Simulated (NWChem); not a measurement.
Molecule: C2H5BClN; SMILES C=CB(N)Cl

```xyz
10

B     -0.2441    -0.0496     0.0858
Cl     0.4306    -1.6967    -0.0595
C      0.7366     1.1558     0.2380
C      0.4669     2.3945    -0.1950
H      1.7227     0.9705     0.6813
H      1.1830     3.2181    -0.1031
H     -0.4828     2.6421    -0.6843
N     -1.6288     0.0940     0.0477
H     -2.2580    -0.6861    -0.0869
H     -2.0842     0.9867     0.1834
```
Atoms are numbered in this order, from 1.

Computed with NWChem. Pople sets run with spherical d functions. All runs use the structure optimised with PBE0/def2-SVP. Level MN15/6-31G*: energy and gradient on several grids; changes count from the extra-fine grid, which is no exact limit either.

Problem. Which is the coarsest grid (xfine; fine; medium; xcoarse; coarse) from which on the energy stays within 100 μHa and each gradient component within 200 μHa/bohr of xfine?

Solution. medium.
```tsv
grid	size of the energy change (μHa)	largest change of a gradient component (μHa/bohr)	time, medium = 1 (rough)
xcoarse	30000	3000	about 1
coarse	300	200	about 1
medium	< 10	40	about 1
fine	< 10	< 30	about 1
xfine	< 10	< 30	2
```
